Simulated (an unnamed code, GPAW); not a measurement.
## cyclohexane-1,4-dithiol between two Au chains: relaxation, then transmission at several levels

How well does cyclohexane-1,4-dithiol between two Au chains conduct once its atoms have relaxed, and how much do cheaper levels lose?

Program: GPAW 26.7.0 and the unnamed code. Level of theory: unnamed-code plane waves; relaxation of the junction with the lead ends held, in the first sound run; inputs show where later runs differ. Results are calculated unless marked as measured.

**1. The starting structure**

The cell holds 30 atoms: 12 Au, 2 S, 10 H and 6 C. Cell: a = 12.711 Å, b = 13.438 Å, c = 36.692 Å, α = 90.0°, β = 90.0°, γ = 90.0°. Regions: left lead, 6 atoms (6 Au); channel, 18 atoms (2 S, 10 H and 6 C); right lead, 6 atoms (6 Au). Vacuum lies along a and b. The structure is stacked along c, and the current runs across the ab planes.

**2. Relaxing the atoms**

Transmission follows bond lengths closely, so the atoms between the held lead ends are relaxed first, from a slightly shaken start that lets symmetry break.

Input file input.yaml:

```yaml
crystal:
  lattice:
    - [12.7108962679, 0.0, 0.0]
    - [0.0, 13.4379377269, 0.0]
    - [0.0, 0.0, 36.6921795573]
  atoms:
    - { symbol: Au, position: [0.5, 0.5, 0.0354298931] }
    - { symbol: Au, position: [0.5, 0.5, 0.1062896794] }
    - { symbol: Au, position: [0.5, 0.5, 0.1771494656] }
    - { symbol: Au, position: [0.5, 0.5, 0.2480092518] }
    - { symbol: Au, position: [0.5037164361, 0.5016593693, 0.3180760444] }
    - { symbol: Au, position: [0.4994996314, 0.4993598796, 0.3916603685] }
    - { symbol: S, position: [0.4986260003, 0.335819826, 0.4085346539] }
    - { symbol: H, position: [0.3027272287, 0.3203417809, 0.4494536123] }
    - { symbol: H, position: [0.3550465196, 0.4406604705, 0.4557687908] }
    - { symbol: C, position: [0.4706201165, 0.3241735655, 0.4582683536] }
    - { symbol: H, position: [0.4708740607, 0.2414345995, 0.4637317893] }
    - { symbol: C, position: [0.3557343386, 0.3634274358, 0.4638838084] }
    - { symbol: H, position: [0.5574404657, 0.4498705693, 0.47125965] }
    - { symbol: H, position: [0.6320911834, 0.3400492552, 0.4744655969] }
    - { symbol: C, position: [0.5519966453, 0.3746368134, 0.478644234] }
    - { symbol: C, position: [0.3320016125, 0.3556863934, 0.5048845708] }
    - { symbol: H, position: [0.259803702, 0.3921900103, 0.5109929371] }
    - { symbol: H, position: [0.3255677368, 0.2771203153, 0.5128981191] }
    - { symbol: C, position: [0.5271309611, 0.3711792288, 0.5205820302] }
    - { symbol: H, position: [0.4146134113, 0.4932201901, 0.5212380735] }
    - { symbol: C, position: [0.41841333, 0.4126123481, 0.5280174424] }
    - { symbol: H, position: [0.5332229144, 0.2910648024, 0.529800086] }
    - { symbol: H, position: [0.5876523078, 0.4116733444, 0.5375109356] }
    - { symbol: S, position: [0.3859078149, 0.3963913768, 0.5748125076] }
    - { symbol: Au, position: [0.4979952772, 0.495109274, 0.6106026136] }
    - { symbol: Au, position: [0.4974893151, 0.5008652737, 0.6800065814] }
    - { symbol: Au, position: [0.5, 0.5, 0.7519907482] }
    - { symbol: Au, position: [0.5, 0.5, 0.8228505344] }
    - { symbol: Au, position: [0.5, 0.5, 0.8937103206] }
    - { symbol: Au, position: [0.5, 0.5, 0.9645701069] }
kpoints:
  mp_grid: { grid: [1, 1, 2] }
hamiltonian:
  xc: pbe
scf:
  occupations: { method: fermi_dirac, width: 0.1 }
relax:
  f_tol: 0.03
  max_steps: 80
  constraints: [{ sites: [0, 1, 2, 3, 26, 27, 28, 29] }]
```

Run with:

```bash
$ dft run input.yaml --threads 4 --pin off --max-ram 8192MiB --backend cpu --events-out ev --progress --plain --runs-dir out
```

Numbers of over 12 decimals in the logs are rounded to 6 here.

The program printed:

```text
Engine: dft, aarch64-unknown-linux-gnu
Pseudopotentials: kind: paw
Pseudopotential: Au, paw, valence charge 19, recommended cutoff 420 eV (normal), Au.paw
Pseudopotential: S, paw, valence charge 6, recommended cutoff 420 eV (normal), S.paw
Pseudopotential: H, paw, valence charge 1, recommended cutoff 420 eV (normal), H.paw
Pseudopotential: C, paw, valence charge 4, recommended cutoff 420 eV (normal), C.paw
Functional definition: PBE
  parameter kappa = 0.804
  parameter beta = 0.066725
  exchange = pbe_x(kappa = kappa, mu = beta*pi^2/3)
  correlation = pbe_c(beta = beta)
Crystal: 30 atoms, lattice volume = 6267.326 Å³
Basis set: ecut = 420 eV, 122473 PW (Γ), exchange–correlation on 180×180×500 points (8 copies of the dense FFT grid, shifted against one another)
Bands: 167, of which v1, the nominal top of the filled ones, is band 137 counted from 1 (136 counted from 0)
Symmetry: 1 space group operations
Space group: P1 (ITA 1), of the structure as read, at distance tolerance 1.8e-4 Å
k-points: 2
Non-local potential: Au, projectors of the file, l = 0: 3, l = 1: 2, l = 2: 2, l = 3: 1
Non-local potential: S, projectors of the file, l = 0: 2, l = 1: 2, l = 2: 2
Non-local potential: H, projectors of the file, l = 0: 2, l = 1: 1
Non-local potential: C, projectors of the file, l = 0: 2, l = 1: 2, l = 2: 1
PAW form: soft (Blöchl's): semilocal exchange-correlation on the pseudo side does not see the compensation charge
PAW one-centre angular grid: Au, 590 points (default); XC on 64 Gauss nodes
PAW one-centre angular grid: S, 110 points (default); XC on 64 Gauss nodes
PAW one-centre angular grid: H, 110 points (default); XC on 64 Gauss nodes
PAW one-centre angular grid: C, 110 points (default); XC on 64 Gauss nodes
Initial density: superposition of atomic densities (neutral atoms: chi_scale 0, normalization atom), corrected by the library's trained network
Initial wavefunctions: pseudopotential atomic-orbital guess
Functional: x = pbe(κ = 0.804, μ = 0.219515), c = pbe(β = 0.066725)
SCF iter   1: F=—  HF=-161245.298085 eV  |F-HF|=—  |Δ(HF+E_count)|=         —  Δρ=6.30e-3  dr2=1.90e1  ethr=1.77e-3  ⟨swp⟩=9.5  Hψ=1460  notcnv=0  defer=27
preconditioner: auto → LDOS  [metal: Δε(μ)=0.136 eV  Ē_g=7.414 eV  σ=0.100 eV  W_gap=0.33  n_scr=458 (ndim 8)  ℏωp=6.3 eV  f_vac=0.861  D(μ)=11.28/eV (n_scr^D=18)  β→1.0]
SCF iter   2: F=—  HF=-161246.384163 eV  |F-HF|=—  |Δ(HF+E_count)|=    1.09e0  Δρ=1.14e-2  dr2=3.42e1  ethr=1.77e-3  ⟨swp⟩=3.5  Hψ=547  notcnv=0  defer=42
SCF iter   3: F=—  HF=-161245.393029 eV  |F-HF|=—  |Δ(HF+E_count)|=   9.91e-1  Δρ=7.59e-3  dr2=1.78e1  ethr=1.77e-3  ⟨swp⟩=4.0  Hψ=410  notcnv=0  defer=32
SCF iter   4: F=—  HF=-161244.447629 eV  |F-HF|=—  |Δ(HF+E_count)|=   9.45e-1  Δρ=1.81e-3  dr2=6.12e-1  ethr=1.77e-3  ⟨swp⟩=3.0  Hψ=607  notcnv=0  defer=32
SCF iter   5: F=—  HF=-161244.382755 eV  |F-HF|=—  |Δ(HF+E_count)|=   6.49e-2  Δρ=8.89e-4  dr2=1.21e-1  ethr=2.23e-4  ⟨swp⟩=1.0  Hψ=344  notcnv=0  defer=33
SCF iter   6: F=—  HF=-161244.376712 eV  |F-HF|=—  |Δ(HF+E_count)|=   6.04e-3  Δρ=7.34e-4  dr2=1.89e-1  ethr=4.42e-5  ⟨swp⟩=2.0  Hψ=486  notcnv=0  defer=33
SCF iter   7: F=—  HF=-161244.371308 eV  |F-HF|=—  |Δ(HF+E_count)|=   5.40e-3  Δρ=2.21e-4  dr2=1.67e-2  ethr=4.42e-5  ⟨swp⟩=1.0  Hψ=343  notcnv=0  defer=33
SCF iter   8: F=—  HF=-161244.370415 eV  |F-HF|=—  |Δ(HF+E_count)|=   8.92e-4  Δρ=1.09e-4  dr2=1.78e-3  ethr=6.09e-6  ⟨swp⟩=1.0  Hψ=318  notcnv=0  defer=33
SCF iter   9: F=—  HF=-161244.370556 eV  |F-HF|=—  |Δ(HF+E_count)|=   1.40e-4  Δρ=7.29e-5  dr2=1.26e-3  ethr=6.49e-7  ⟨swp⟩=2.0  Hψ=393  notcnv=0  defer=33
SCF iter  10: F=—  HF=-161244.370531 eV  |F-HF|=—  |Δ(HF+E_count)|=   2.47e-5  Δρ=2.05e-5  dr2=6.09e-5  ethr=4.61e-7  ⟨swp⟩=1.0  Hψ=301  notcnv=0  defer=33
SCF iter  11: F=—  HF=-161244.370564 eV  |F-HF|=—  |Δ(HF+E_count)|=   3.26e-5  Δρ=1.08e-5  dr2=2.35e-5  ethr=8.21e-9  ⟨swp⟩=5.0  Hψ=1118  notcnv=0
SCF iter  12: F=-161244.370579 eV  HF=-161244.370576 eV  |F-HF|=3.03e-6  |Δ(HF+E_count)|=   1.26e-5  Δρ=3.29e-6  dr2=2.08e-6  ethr=8.21e-9  ⟨swp⟩=4.0  Hψ=875  notcnv=0
SCF 1 converged in 12 iterations: F = -161244.370579 eV  dr2 = 2.08e-6
  greatest PAW one-centre occupation: 1.000 electrons in one spin orbital (limit 2), on the Au atom at site 24 (counted from 0), in its partial waves of l = 0
relax step   1: F+E_penalty+E_count = -161244.37057917 eV  Δ(F+E_penalty+E_count) = +0.000e0 eV  max|allowed force component| = 2.822e0 eV/Å  Δτ_max = 0.0000 Å  (12 SCF iters, dr2 threshold 2.25e-5 eV, accepted)
Initial density: handed on by an earlier stage of this run
Initial wavefunctions: those handed on with the density
iter 1 solved again at ethr=1.80e-4 eV; its pass at ethr=3.10e-3 eV (dr2=4.92e-1 eV) is discarded
SCF iter   1: F=—  HF=-161245.049125 eV  |F-HF|=—  |Δ(HF+E_count)|=         —  Δρ=3.22e-3  dr2=4.23e-1  ethr=1.80e-4  ⟨swp⟩=2.0  Hψ=1174  notcnv=0  defer=32
preconditioner: auto → LDOS  [insulator: Δε(μ)=0.490 eV  Ē_g=7.478 eV  σ=0.100 eV  W_gap=0.52  n_scr=458 (ndim 8)  ℏωp=6.3 eV  f_vac=0.860  D(μ)=14.88/eV (n_scr^D=26)  ε∞_Penn≈1.7  β→1.0]
SCF iter   2: F=—  HF=-161245.037832 eV  |F-HF|=—  |Δ(HF+E_count)|=   1.13e-2  Δρ=1.53e-3  dr2=2.38e-1  ethr=1.54e-4  ⟨swp⟩=3.0  Hψ=614  notcnv=0  defer=32
SCF iter   3: F=—  HF=-161244.981333 eV  |F-HF|=—  |Δ(HF+E_count)|=   5.65e-2  Δρ=5.03e-4  dr2=3.36e-2  ethr=8.70e-5  ⟨swp⟩=2.0  Hψ=547  notcnv=0  defer=32
SCF iter   4: F=—  HF=-161244.974497 eV  |F-HF|=—  |Δ(HF+E_count)|=   6.84e-3  Δρ=1.64e-4  dr2=2.54e-3  ethr=1.23e-5  ⟨swp⟩=2.0  Hψ=502  notcnv=0  defer=32
SCF iter   5: F=—  HF=-161244.974711 eV  |F-HF|=—  |Δ(HF+E_count)|=   2.14e-4  Δρ=7.66e-5  dr2=7.42e-4  ethr=9.26e-7  ⟨swp⟩=2.0  Hψ=520  notcnv=0  defer=32
SCF iter   6: F=—  HF=-161244.975047 eV  |F-HF|=—  |Δ(HF+E_count)|=   3.36e-4  Δρ=4.46e-5  dr2=2.46e-4  ethr=2.71e-7  ⟨swp⟩=2.0  Hψ=460  notcnv=0  defer=32
SCF iter   7: F=—  HF=-161244.975171 eV  |F-HF|=—  |Δ(HF+E_count)|=   1.24e-4  Δρ=1.84e-5  dr2=4.42e-5  ethr=8.98e-8  ⟨swp⟩=2.0  Hψ=470  notcnv=0  defer=32
SCF iter   8: F=-161244.975204 eV  HF=-161244.975192 eV  |F-HF|=1.18e-5  |Δ(HF+E_count)|=   2.02e-5  Δρ=7.55e-6  dr2=7.35e-6  ethr=1.61e-8  ⟨swp⟩=4.0  Hψ=1028  notcnv=0
SCF 2 converged in 8 iterations: F = -161244.975204 eV  dr2 = 7.35e-6
relax step   2: F+E_penalty+E_count = -161244.97520354 eV  Δ(F+E_penalty+E_count) = -6.046e-1 eV  max|allowed force component| = 1.187e0 eV/Å  Δτ_max = 0.1948 Å  (8 SCF iters, dr2 threshold 1.00e-4 eV, accepted)
SCF iter   1: F=—  HF=-161245.169947 eV  |F-HF|=—  |Δ(HF+E_count)|=         —  Δρ=1.63e-3  dr2=1.37e-1  ethr=6.19e-4  ⟨swp⟩=4.0  Hψ=776  notcnv=0  defer=32
[...]
relax step  31: F+E_penalty+E_count = -161246.23391008 eV  Δ(F+E_penalty+E_count) = -4.259e-3 eV  max|allowed force component| = 9.783e-2 eV/Å  Δτ_max = 0.1424 Å  (6 SCF iters, dr2 threshold 2.91e-5 eV, accepted)
relax step  32: F+E_penalty+E_count = -161246.23608013 eV  Δ(F+E_penalty+E_count) = -2.170e-3 eV  max|allowed force component| = 7.036e-2 eV/Å  Δτ_max = 0.1117 Å  (8 SCF iters, dr2 threshold 1.56e-6 eV, accepted)
relax step  33: F+E_penalty+E_count = -161246.23794876 eV  Δ(F+E_penalty+E_count) = -1.869e-3 eV  max|allowed force component| = 9.632e-2 eV/Å  Δτ_max = 0.1973 Å  (11 SCF iters, accepted)
relax step  34: F+E_penalty+E_count = -161246.23915651 eV  Δ(F+E_penalty+E_count) = -1.208e-3 eV  max|allowed force component| = 4.689e-2 eV/Å  Δτ_max = 0.0938 Å  (7 SCF iters, dr2 threshold 4.80e-6 eV, accepted)
relax step  35: F+E_penalty+E_count = -161246.23969832 eV  Δ(F+E_penalty+E_count) = -5.418e-4 eV  max|allowed force component| = 3.344e-2 eV/Å  Δτ_max = 0.0957 Å  (10 SCF iters, accepted)
relax step  36: F+E_penalty+E_count = -161246.23936450 eV  Δ(F+E_penalty+E_count) = +3.338e-4 eV  max|allowed force component| = 5.579e-2 eV/Å  Δτ_max = 0.1294 Å  (10 SCF iters, rejected (line search))
relax step  37: F+E_penalty+E_count = -161246.24029693 eV  Δ(F+E_penalty+E_count) = -5.986e-4 eV  max|allowed force component| = 1.140e-2 eV/Å  Δτ_max = 0.0625 Å  (9 SCF iters, accepted)
SCF iter   1: F=—  HF=-161246.252344 eV  |F-HF|=—  |Δ(HF+E_count)|=         —  Δρ=1.25e-3  dr2=5.05e-2  ethr=1.91e-4  ⟨swp⟩=3.0  Hψ=607  notcnv=0  defer=37
preconditioner: auto → LDOS  [metal: Δε(μ)=0.049 eV  Ē_g=7.483 eV  σ=0.100 eV  W_gap=0.12  n_scr=458 (ndim 8)  ℏωp=6.3 eV  f_vac=0.860  D(μ)=13.66/eV (n_scr^D=26)  β→1.0]
SCF iter   2: F=—  HF=-161246.248896 eV  |F-HF|=—  |Δ(HF+E_count)|=   3.45e-3  Δρ=4.80e-4  dr2=2.45e-2  ethr=1.84e-5  ⟨swp⟩=3.0  Hψ=616  notcnv=0  defer=37
SCF iter   3: F=—  HF=-161246.241499 eV  |F-HF|=—  |Δ(HF+E_count)|=   7.40e-3  Δρ=1.38e-4  dr2=1.70e-3  ethr=8.94e-6  ⟨swp⟩=3.0  Hψ=522  notcnv=0  defer=37
SCF iter   4: F=—  HF=-161246.241187 eV  |F-HF|=—  |Δ(HF+E_count)|=   3.12e-4  Δρ=3.56e-5  dr2=1.40e-4  ethr=6.19e-7  ⟨swp⟩=2.0  Hψ=523  notcnv=0  defer=37
SCF iter   5: F=—  HF=-161246.241154 eV  |F-HF|=—  |Δ(HF+E_count)|=   3.30e-5  Δρ=8.07e-6  dr2=5.86e-6  ethr=5.12e-8  ⟨swp⟩=2.5  Hψ=468  notcnv=0  defer=37
SCF iter   6: F=—  HF=-161246.240379 eV  |F-HF|=—  |Δ(HF+E_count)|=   7.74e-4  Δρ=3.69e-6  dr2=1.35e-6  ethr=2.14e-9  ⟨swp⟩=2.0  Hψ=479  notcnv=0  defer=37
SCF iter   7: F=—  HF=-161246.240383 eV  |F-HF|=—  |Δ(HF+E_count)|=   4.10e-6  Δρ=2.12e-6  dr2=5.03e-7  ethr=4.91e-10  ⟨swp⟩=2.0  Hψ=461  notcnv=0  defer=37
SCF iter   8: F=—  HF=-161246.240385 eV  |F-HF|=—  |Δ(HF+E_count)|=   1.63e-6  Δρ=1.16e-6  dr2=1.65e-7  ethr=1.84e-10  ⟨swp⟩=2.0  Hψ=469  notcnv=0  defer=37
SCF iter   9: F=-161246.240386 eV  HF=-161246.240386 eV  |F-HF|=3.24e-7  |Δ(HF+E_count)|=   9.76e-7  Δρ=5.57e-7  dr2=3.54e-8  ethr=3.65e-11  ⟨swp⟩=4.0  Hψ=1060  notcnv=0
SCF 38 converged in 9 iterations: F = -161246.240386 eV  dr2 = 3.54e-8
relax step  38: F+E_penalty+E_count = -161246.24038616 eV  Δ(F+E_penalty+E_count) = -8.923e-5 eV  max|allowed force component| = 7.636e-3 eV/Å  Δτ_max = 0.0426 Å  (9 SCF iters, accepted)
SCF converged after 9 iterations
Free energy (F): -161246.240386 eV
Harris-Foulkes:  -161246.240386 eV  (|F-HF|=3.24e-7)
Internal energy: -161245.769202 eV  (E = F + TS)
E sigma→0 (E₀):  -161246.004794 eV
Entropy (-TS):   -0.471184 eV (-15.706 meV/atom)
Fermi energy:    -4.920731 eV
--- Per-component energies (eV) ---
  E_band       = -8311.818579
  E_kinetic    = 8162.221700
  E_local      = -103119.107122  (includes V_loc(G=0)·N_el)
  E_nonlocal   = 1131.523511
  E_hartree    = 46925.717070
  E_xc         = -3286.163877
  E_vxc        = -3916.316128  (∫ρ·V_xc dr)
  E_paw        = -118294.334261  (= ΣΔE_a)
  E_vpaw       = -4421.567605  (= ΣTr[D̂ρ^β])
  E_aug_tail   = 0.003529  (compensation charges beyond the density's cutoff)
  E_ewald      = 7234.370248
  E_smearing   = -0.471184  (= −TS)
  E_closure    = 0.000000  (closes the sum)
  Σ components = -161246.240386   (vs F -161246.240386, Δ=0.00e0)
--- Forces (eV/Å), atoms counted from 1 ---
  atom   1  Au    -0.01423943     0.03135729     0.03352051
  atom   2  Au    -0.02116506     0.03520089    -0.05819624
  atom   3  Au     0.07930411    -0.18756252     0.10502355
  atom   4  Au    -0.04152396     0.12083224    -0.00480960
  atom   5  Au    -0.00055393    -0.00094476    -0.00140586
  atom   6  Au     0.00615552     0.00588387    -0.00019172
  atom   7  S     -0.00748840    -0.00482369    -0.00522288
  atom   8  H     -0.00202682     0.00087456    -0.00260000
  atom   9  H      0.00060342     0.00194343    -0.00002956
  atom  10  C      0.00493371     0.00366459     0.00184422
  atom  11  H     -0.00006682    -0.00169865    -0.00143481
  atom  12  C      0.00330882    -0.00394287     0.00126094
  atom  13  H      0.00052913     0.00052953     0.00032925
  atom  14  H      0.00023964    -0.00069974     0.00026266
  atom  15  C     -0.00260330     0.00265328    -0.00010709
  atom  16  C      0.00288034    -0.00197417     0.00475478
  atom  17  H     -0.00102918     0.00127456    -0.00041783
  atom  18  H     -0.00225883    -0.00217298    -0.00154241
  atom  19  C     -0.00292109     0.00404617     0.00228715
  atom  20  H      0.00298929     0.00377937     0.00137063
  atom  21  C     -0.00024992    -0.00157958     0.00230923
  atom  22  H     -0.00156521    -0.00243226    -0.00137954
  atom  23  H      0.00174522    -0.00045744     0.00262436
  atom  24  S     -0.00763614    -0.00314003    -0.00357841
  atom  25  Au     0.00648497     0.00617115    -0.00226099
  atom  26  Au     0.00043964    -0.00482078    -0.00212495
  atom  27  Au    -0.07596308     0.10408453     0.01080752
  atom  28  Au     0.10318398    -0.17169296    -0.10934996
  atom  29  Au    -0.01505552     0.03683799     0.06348045
  atom  30  Au    -0.01641917     0.02884757    -0.03525854
  max |Σ_I F_I| component: 3.86e-5 eV/Å
--- Relaxed structure (38 steps of the walk, 37 accepted, 0 SCFs on fresh bases) ---
  F+E_penalty+E_count = -161246.24038616 eV   max|allowed force component| = 7.636e-3 eV/Å
  atoms:
    - { symbol: Au, position: [0.500000, 0.5, 0.0354298931] }
    - { symbol: Au, position: [0.500000, 0.5, 0.1062896794] }
    - { symbol: Au, position: [0.500000, 0.5, 0.1771494656] }
    - { symbol: Au, position: [0.500000, 0.5, 0.248009] }
    - { symbol: Au, position: [0.546084913628, 0.399796, 0.305490] }
    - { symbol: Au, position: [0.565577, 0.481602, 0.368348] }
    - { symbol: S, position: [0.634511, 0.506480, 0.423848] }
    - { symbol: H, position: [0.426580, 0.570653, 0.454974] }
    - { symbol: H, position: [0.531539, 0.607263, 0.483548] }
    - { symbol: C, position: [0.550009, 0.459808, 0.461038] }
    - { symbol: H, position: [0.500262, 0.400332, 0.449811] }
    - { symbol: C, position: [0.480906, 0.543912, 0.476107] }
    - { symbol: H, position: [0.678877, 0.475790, 0.498961] }
    - { symbol: H, position: [0.668063, 0.355205, 0.480246] }
    - { symbol: C, position: [0.621943, 0.417893, 0.490938] }
    - { symbol: C, position: [0.417889, 0.509834, 0.509787] }
    - { symbol: H, position: [0.371413, 0.572430, 0.520368] }
    - { symbol: H, position: [0.361515, 0.451478, 0.501751] }
    - { symbol: C, position: [0.558958, 0.384106, 0.524600] }
    - { symbol: H, position: [0.540205, 0.528515, 0.550553] }
    - { symbol: C, position: [0.490509, 0.468564, 0.539707] }
    - { symbol: H, position: [0.507697, 0.321104, 0.517270] }
    - { symbol: H, position: [0.613098, 0.357014, 0.545729] }
    - { symbol: S, position: [0.403991, 0.424040, 0.576615] }
    - { symbol: Au, position: [0.471306, 0.448120, 0.632389] }
    - { symbol: Au, position: [0.557438, 0.408058, 0.693888] }
    - { symbol: Au, position: [0.500000, 0.5, 0.7519907482] }
    - { symbol: Au, position: [0.500000, 0.5, 0.822851] }
    - { symbol: Au, position: [0.500000, 0.5, 0.8937103206] }
    - { symbol: Au, position: [0.500000, 0.5, 0.964570] }
```

Run time: 41 min. Hardware: 4 threads of Arm Neoverse N1, shared host; peak memory 6.2 GiB; 2.7 h of CPU time.

Relaxation path (22 of 38):

| step | energy less that of the first step (eV) | largest force component (eV/Å) |
| --- | --- | --- |
| 1 | 0.0000 | 2.8225 |
| 3 | -0.7688 | 0.4986 |
| 5 | -0.9467 | 0.1238 |
| 6 | -1.0289 | 0.1244 |
| 8 | -1.1918 | 0.2102 |
| 10 | -1.3445 | 0.3035 |
| 12 | -1.4663 | 0.1787 |
| 13 | -1.5058 | 0.1630 |
| 15 | -1.5601 | 0.2156 |
| 17 | -1.6177 | 0.2088 |
| 19 | -1.6826 | 0.3203 |
| 20 | -1.7135 | 0.3379 |
| 22 | -1.7654 | 0.2858 |
| 24 | -1.8032 | 0.2249 |
| 26 | -1.8318 | 0.1202 |
| 27 | -1.8446 | 0.1177 |
| 29 | -1.8564 | 0.0921 |
| 31 | -1.8633 | 0.0978 |
| 33 | -1.8674 | 0.0963 |
| 34 | -1.8686 | 0.0469 |
| 36 | -1.8688 | 0.0558 |
| 38 | -1.8698 | 0.0076 |

Relaxation step 36 was tried and not accepted.

The atoms that moved most (Å):

| atom | dx | dy | dz | length |
| --- | --- | --- | --- | --- |
| H8 | 1.574 | 3.364 | 0.203 | 3.719 |
| H9 | 2.243 | 2.239 | 1.019 | 3.329 |
| C12 | 1.591 | 2.425 | 0.448 | 2.935 |
| S7 | 1.727 | 2.293 | 0.562 | 2.925 |
| H17 | 1.419 | 2.422 | 0.344 | 2.828 |
| H18 | 0.457 | 2.343 | -0.409 | 2.422 |
| C16 | 1.092 | 2.071 | 0.180 | 2.348 |
| H11 | 0.374 | 2.135 | -0.511 | 2.227 |

Numbers from this step:

| Item | Value |
| --- | --- |
| free energy | -161246.2404 eV |
| smearing term TS | 0.4712 eV |
| symmetry operations | 1 |

The relaxation lowered the energy of the cell by 1.87 eV.

(Part 1 of 3 ends here.)

[Logs are printed without paths, hosts, clocks, repeated set-up lines and the standing remarks that a program may print on its own settings, such as how far it seeks lower states.]

[Hosts, paths, dates, database ids (printed as entryN), source tags and the programs' standing remarks are cut or masked in the printed files.]
